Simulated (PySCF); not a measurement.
Gas-phase reaction: C₄H₈ (cyclic) → C₄H₈ (trans-2-butene)

Method: PySCF energies plus ideal-gas RRHO corrections (1 bar). The comparison is the NASA 1993 polynomial table, which mixes measured and estimated data. † marks an energy on the PBE0/def2-TZVP geometry and frequencies; other levels use their own. MP2 and CCSD(T) freeze the core. All species are closed-shell singlets. B3LYP is the form with VWN-RPA correlation. MP2 isn't extrapolated to the basis-set limit. CCSD(T) isn't extrapolated to the basis-set limit. The table's entry may be an old estimate for C₄H₈ (cyclic), C₄H₈ (trans-2-butene) (not checked at source).

```json
[
 {"level": "table", "ΔH°(298 K), kJ": "-39.4"},
 {"level": "B3LYP/def2-TZVP†", "ΔH°(298 K), kJ": "-52.4"},
 {"level": "CCSD(T)/def2-SVP†", "ΔH°(298 K), kJ": "-34.2"},
 {"level": "HF/def2-TZVP†", "ΔH°(298 K), kJ": "[?]"},
 {"level": "M06-2X/def2-TZVP†", "ΔH°(298 K), kJ": "[?]"},
 {"level": "MP2/def2-TZVPP†", "ΔH°(298 K), kJ": "-28.9"},
 {"level": "PBE/def2-TZVP†", "ΔH°(298 K), kJ": "-36.1"},
 {"level": "PBE0/def2-QZVP†", "ΔH°(298 K), kJ": "[?]"},
 {"level": "PBE0/def2-TZVP", "ΔH°(298 K), kJ": "[?]"},
 {"level": "LDA/def2-TZVP†", "ΔH°(298 K), kJ": "-19.5"}
]
```

Task: Fill in the missing entries.

Result: 
- HF/def2-TZVP†, ΔH°(298 K), kJ: -51.4
- M06-2X/def2-TZVP†, ΔH°(298 K), kJ: -36.0
- PBE0/def2-QZVP†, ΔH°(298 K), kJ: -28.2
- PBE0/def2-TZVP, ΔH°(298 K), kJ: -27.7
